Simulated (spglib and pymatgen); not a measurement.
The cell below is in an arbitrary setting: basis, origin, orientation and order of atoms are not standard.

```yaml
crystal:
  lattice:
    - [-1.73075, -2.30703, 2.96138]
    - [0.56688, -0.37922, 5.80604]
    - [-4.08877, 7.86851, -2.02994]
  atoms:
    - { symbol: Ge, position: [0.13605, 0.81927, 0.57424] }
    - { symbol: Ge, position: [0.69233, 0.31927, 0.13052] }
    - { symbol: Pr, position: [0.26306, 0.31927, 0.70125] }
    - { symbol: Pr, position: [0.56532, 0.81927, 0.00351] }
    - { symbol: Ti, position: [0.41419, 0.31927, 0.35238] }
    - { symbol: Ti, position: [0.41419, 0.81927, 0.35238] }
```

### Question
Reduce this cell to its standard setting and name the space group.

### Answer
Tetragonal, point group 4/mmm, Pearson symbol tP6; the primitive cell holds 6 atoms. Sites, in one of the equivalent choices of origin:

Space group P4/nmm, origin choice 1 (No. 129); a = 4.1337 Å, b = 4.1337 Å, c = 8.1034 Å, α = 90.00°, β = 90.00°, γ = 90.00°

```json
[
 {"atom": "Pr", "site": "2c", "symmetry": "4mm", "x": "0.0000", "y": "0.5000", "z": "0.3489"},
 {"atom": "Ti", "site": "2a", "symmetry": "-4m2", "x": "0.0000", "y": "0.0000", "z": "0.0000"},
 {"atom": "Ge", "site": "2c", "symmetry": "4mm", "x": "0.5000", "y": "0.0000", "z": "0.2219"}
]
```

Structure: Materials Project mp-21463, relaxed with DFT. Worked out with spglib and pymatgen to 0.01 Å.
